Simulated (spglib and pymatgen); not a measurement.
Space group I4/mmm (No. 139); a = b = 4.4314 Å, c = 10.4068 Å, α = β = γ = 90.00°

```tsv
atom	site	symmetry	x	y	z
Pr	2a	4/mmm	0.0000	0.0000	0.0000
Ni	4d	-4m2	0.0000	0.5000	0.2500
Sn	4e	4mm	0.0000	0.0000	0.3618
```

Task: List all atoms of the conventional cell.

Result: 10 atoms, in fractional coordinates:

```tsv
atom	x	y	z
Pr	0.0000	0.0000	0.0000
Pr	0.5000	0.5000	0.5000
Ni	0.0000	0.5000	0.2500
Ni	0.0000	0.5000	0.7500
Ni	0.5000	0.0000	0.2500
Ni	0.5000	0.0000	0.7500
Sn	0.0000	0.0000	0.3618
Sn	0.0000	0.0000	0.6382
Sn	0.5000	0.5000	0.1382
Sn	0.5000	0.5000	0.8618
```

Coordinates from mp-567909 of the Materials Project (computed, not measured). (spglib and pymatgen; tolerance 0.01 Å.)
